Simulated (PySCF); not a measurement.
C$_{2}$HN$_{2}$, charge +1, singlet, at a GFN2-xTB geometry; M062X/6-31G*, TDA (PySCF).

Input for PySCF:
```python
from pyscf import gto, scf, dft, tdscf

mol = gto.Mole()
mol.atom = '''
    N    -0.00000000   -0.00000000   -1.72377580
    C    -0.00000000   -0.00000000   -0.57867697
    C     0.00000000    0.00000000    0.78803338
    N     0.00000000    0.00000000    1.93512773
    H    -0.00000000   -0.00000000   -2.73560202
'''
mol.basis = '6-31g*'
mol.charge = 1
mol.verbose = 4
mol.build()

mf = dft.RKS(mol)
mf.xc = 'm062x'
mf.kernel()
td = mf.TDA()
td.nstates = 5
td.conv_tol = 1e-3
td.kernel()
td.analyze()
```

It wrote (shortened):

```
PySCF version 2.14.0

[INPUT] verbose = 4
[INPUT] num. atoms = 5
[INPUT] num. electrons = 26
[INPUT] charge = 1
[INPUT] spin (= nelec alpha-beta = 2S) = 0
[INPUT] symmetry False subgroup None
[INPUT] Mole.unit = angstrom
[INPUT] Symbol           X                Y                Z      unit          X                Y                Z       unit  Magmom
[INPUT]  1 N      0.000000000000   0.000000000000  -1.723775800000 AA    0.000000000000   0.000000000000  -3.257464162153 Bohr   0.0
[INPUT]  2 C      0.000000000000   0.000000000000  -0.578676970000 AA    0.000000000000   0.000000000000  -1.093540987893 Bohr   0.0
[INPUT]  3 C      0.000000000000   0.000000000000   0.788033380000 AA    0.000000000000   0.000000000000   1.489167265215 Bohr   0.0
[INPUT]  4 N      0.000000000000   0.000000000000   1.935127730000 AA    0.000000000000   0.000000000000   3.656861425751 Bohr   0.0
[INPUT]  5 H      0.000000000000   0.000000000000  -2.735602020000 AA    0.000000000000   0.000000000000  -5.169538603607 Bohr   0.0

nuclear repulsion = 84.3270768853987
number of shells = 26
number of NR pGTOs = 112
number of NR cGTOs = 58
basis = 6-31g*
ecp = {}

******** <class 'pyscf.dft.rks.RKS'> ********
method = RKS
initial guess = minao
damping factor = 0
level_shift factor = 0
DIIS = <class 'pyscf.scf.diis.CDIIS'>
diis_start_cycle = 1
diis_space = 8
diis_damp = 0
SCF conv_tol = 1e-09
SCF conv_tol_grad = None
SCF max_cycles = 50
direct_scf = True
direct_scf_tol = 1e-13
XC library pyscf.dft.libxc version 7.1.2
    S. Lehtola, C. Steigemann, M. J. T. Oliveira, and M. A. L. Marques,  SoftwareX 7, 1–5 (2018)
XC functionals = m062x
    Y. Zhao and D. G. Truhlar,  Theor. Chem. Acc. 120, 215 (2008)
    Y. Zhao and D. G. Truhlar,  Theor. Chem. Acc. 120, 215 (2008)
radial grids:
    Treutler-Ahlrichs [JCP 102, 346 (1995); DOI:10.1063/1.469408] (M4) radial grids

becke partition: Becke, JCP 88, 2547 (1988); DOI:10.1063/1.454033
pruning grids: <function nwchem_prune>
grids dens level: 3
symmetrized grids: False
atomic radii adjust function: <function treutler_atomic_radii_adjust>
small_rho_cutoff = 0
Set gradient conv threshold to 3.16228e-05
Initial guess from minao.
tot grids = 65848
init E= -186.971573522933
  HOMO = -0.382417358938226  LUMO = -0.095607264776684  gap/eV = 7.80450
cycle= 1 E= -185.732595682939  delta_E= 1.24  |g|= 0.563  |ddm|=  2.9
  HOMO = -0.603116753286825  LUMO = -0.381650464331801  gap/eV = 6.02640
cycle= 2 E= -185.593092190019  delta_E= 0.14  |g|= 0.998  |ddm|= 1.38
  HOMO = -0.697852300998315  LUMO = -0.337649964642194  gap/eV = 9.80160
cycle= 3 E= -185.832279379384  delta_E= -0.239  |g|= 0.0765  |ddm|= 0.97
  HOMO = -0.675521817391167  LUMO = -0.30825469716762  gap/eV = 9.99385
cycle= 4 E= -185.833629623531  delta_E= -0.00135  |g|= 0.0275  |ddm|= 0.0845
  HOMO = -0.679842746792908  LUMO = -0.310606869080821  gap/eV = 10.04742
cycle= 5 E= -185.833772290473  delta_E= -0.000143  |g|= 0.0131  |ddm|= 0.0478
  HOMO = -0.680022548157415  LUMO = -0.310662280719584  gap/eV = 10.05080
cycle= 6 E= -185.833805266535  delta_E= -3.3e-05  |g|= 0.00441  |ddm|= 0.01
  HOMO = -0.680227055743333  LUMO = -0.310526866757463  gap/eV = 10.06005
cycle= 7 E= -185.83380965036  delta_E= -4.38e-06  |g|= 0.00107  |ddm|= 0.00481
  HOMO = -0.680058453249098  LUMO = -0.310533009406193  gap/eV = 10.05530
cycle= 8 E= -185.8338099125  delta_E= -2.62e-07  |g|= 0.000191  |ddm|= 0.00125
  HOMO = -0.680089698179247  LUMO = -0.310545746253471  gap/eV = 10.05580
cycle= 9 E= -185.833809922544  delta_E= -1e-08  |g|= 2.3e-05  |ddm|= 0.000257
  HOMO = -0.680090824781601  LUMO = -0.310545559013934  gap/eV = 10.05584
cycle= 10 E= -185.833809922677  delta_E= -1.32e-10  |g|= 1.65e-06  |ddm|= 4.43e-05
  HOMO = -0.680090922648028  LUMO = -0.310545525869897  gap/eV = 10.05584
Extra cycle  E= -185.833809922677  delta_E= -7.96e-13  |g|= 8.92e-07  |ddm|= 4.78e-06
converged SCF energy = -185.833809922677

******** <class 'pyscf.tdscf.rks.TDA'> for <class 'pyscf.dft.rks.RKS'> ********
nstates = 5 singlet
deg_eia_thresh = 1.000e-03
wfnsym = None
conv_tol = 0.001
eigh lindep = 1e-12
eigh level_shift = 0
eigh max_cycle = 100

Excitation energies (eV)
[5.11915722 5.97070362 5.97092584 7.06148962 7.06148962]

** Singlet excitation energies and oscillator strengths **
Excited State   1:      5.11916 eV    242.20 nm  f=0.0000
      12 -> 14       -0.35933
      12 -> 15       -0.33351
      13 -> 14        0.33351
      13 -> 15       -0.35933
Excited State   2:      5.97070 eV    207.65 nm  f=0.0000
      12 -> 14        0.37517
      12 -> 15        0.32594
      13 -> 14        0.32594
      13 -> 15       -0.37517
Excited State   3:      5.97093 eV    207.65 nm  f=0.0000
      12 -> 14       -0.32594
      12 -> 15        0.37517
      13 -> 14        0.37517
      13 -> 15        0.32594
Excited State   4:      7.06149 eV    175.58 nm  f=0.0186
      11 -> 14       -0.69134
Excited State   5:      7.06149 eV    175.58 nm  f=0.0186
      11 -> 15       -0.69134

** Transition electric dipole moments (AU) **
state          X           Y           Z        Dip. S.      Osc.
  1        -0.0000      0.0000      0.0000      0.0000      0.0000
  2        -0.0000      0.0000      0.0000      0.0000      0.0000
  3         0.0000      0.0000      0.0000      0.0000      0.0000
  4        -0.3278      0.0043     -0.0000      0.1075      0.0186
  5        -0.0043     -0.3278      0.0000      0.1075      0.0186

** Transition velocity dipole moments (imaginary part, AU) **
state          X           Y           Z        Dip. S.      Osc.
  1        -0.0000     -0.0000     -0.0000      0.0000      0.0000
  2         0.0000      0.0000      0.0000      0.0000      0.0000
  3         0.0000     -0.0000      0.0000      0.0000      0.0000
  4        -0.0136      0.0002     -0.0000      0.0002      0.0005
  5        -0.0002     -0.0136     -0.0000      0.0002      0.0005

** Transition magnetic dipole moments (imaginary part, AU) **
state          X           Y           Z
  1         0.0000     -0.0000     -0.0000
  2         0.0000      0.0000      0.0000
  3        -0.0000     -0.0000     -0.0000
  4         0.0133      1.0242      0.0000
  5        -1.0242      0.0133      0.0000
```
